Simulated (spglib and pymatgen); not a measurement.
## RbMnBr₃ structure problem

Space group P6₃/mmc (No. 194); a = b = 7.508 Å, c = 6.479 Å, α = β = 90.00°, γ = 120.00°

```tsv
atom	site	symmetry	x	y	z
Rb	2d	-6m2	0.6667	0.3333	0.2500
Mn	2a	-3m.	0.0000	0.0000	0.0000
Br	6h	mm2	0.1645	0.3289	0.2500
```

### Question
Compute the powder pattern for Cu Kα radiation (λ = 1.54184 Å).

### Answer
Simulated powder pattern, Cu Kα, λ = 1.54184 Å (kinematic, ideal powder, no thermal factors, no anomalous dispersion; the 30 strongest lines at most, above 1 %, up to 2θ = 90°):

| 2θ (°) | d (Å) | I/Imax (%) | hkl |
|---|---|---|---|
| 13.62 | 6.502 | 15 | (1 0 -1 0) |
| 23.70 | 3.754 | 4.4 | (1 1 -2 0) |
| 27.44 | 3.251 | 9.8 | (2 0 -2 0) |
| 27.53 | 3.240 | 21 | (0002) |
| 30.77 | 2.906 | 100 | (2 0 -2 1) |
| 30.84 | 2.900 | 3.6 | (1 0 -1 2) |
| 36.56 | 2.457 | 1.6 | (2 1 -3 0) |
| 36.64 | 2.453 | 1.9 | (1 1 -2 2) |
| 39.26 | 2.295 | 30 | (2 0 -2 2) |
| 46.37 | 1.958 | 3.2 | (2 1 -3 2) |
| 48.50 | 1.877 | 25 | (2 2 -4 0) |
| 50.75 | 1.799 | 24 | (2 0 -2 3) |
| 56.62 | 1.625 | 1.3 | (4 0 -4 0) |
| 56.68 | 1.624 | 16 | (2 2 -4 2) |
| 56.84 | 1.620 | 5.0 | (0004) |
| 58.55 | 1.577 | 15 | (4 0 -4 1) |
| 58.58 | 1.576 | 1.0 | (3 1 -4 2) |
| 64.09 | 1.453 | 6.7 | (4 0 -4 2) |
| 64.24 | 1.450 | 1.8 | (2 0 -2 4) |
| 72.82 | 1.299 | 8.0 | (4 0 -4 3) |
| 77.72 | 1.229 | 1.1 | (4 2 -6 0) |
| 77.90 | 1.226 | 12 | (2 2 -4 4) |
| 79.37 | 1.207 | 13 | (4 2 -6 1) |
| 79.65 | 1.204 | 6.3 | (2 0 -2 5) |
| 84.29 | 1.149 | 6.2 | (4 2 -6 2) |

The structure is the DFT-relaxed one (GGA, GGA+U or r2SCAN) of Materials Project entry mp-29763. (spglib and pymatgen; tolerance 0.01 Å.)
